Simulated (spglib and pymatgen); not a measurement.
## SrC$_{2}$ structure problem

Space group I4/mmm (No. 139); a = 4.0978 Å, b = 4.0978 Å, c = 6.8133 Å, α = 90.00°, β = 90.00°, γ = 90.00°

```json
[
 {"atom": "Sr", "site": "2a", "symmetry": "4/mmm", "x": "0.0000", "y": "0.0000", "z": "0.0000"},
 {"atom": "C", "site": "4e", "symmetry": "4mm", "x": "0.0000", "y": "0.0000", "z": "0.4079"}
]
```

Task: List the strongest reflections for neutron radiation (λ = 1.5401 Å).

Result: Simulated powder pattern, neutron, λ = 1.5401 Å (kinematic, ideal powder, no thermal factors, coherent scattering alone; the 30 strongest lines at most, above 1 %, up to 2θ = 90°):

```
2θ (°)  d (Å)  I/Imax (%)    hkl
------  -----  ----------  -----
25.33   3.512          12  (101)
26.13   3.407          25  (002)
30.82   2.898         100  (110)
40.84   2.207          44  (112)
44.15   2.049          52  (200)
45.62   1.986          20  (103)
51.59   1.770         6.5  (211)
52.03   1.756          29  (202)
64.22   1.449          28  (220)
65.36   1.426          23  (213)
70.20   1.339         2.1  (301)
70.56   1.333          19  (222)
72.92   1.296          48  (310)
73.10   1.293          46  (105)
78.96   1.211          32  (312)
82.27   1.171         8.6  (303)
86.77   1.121         3.3  (321)
89.53   1.093          74  (215)
```

Coordinates from mp-2630 of the Materials Project (computed, not measured). (spglib and pymatgen; tolerance 0.01 Å.)
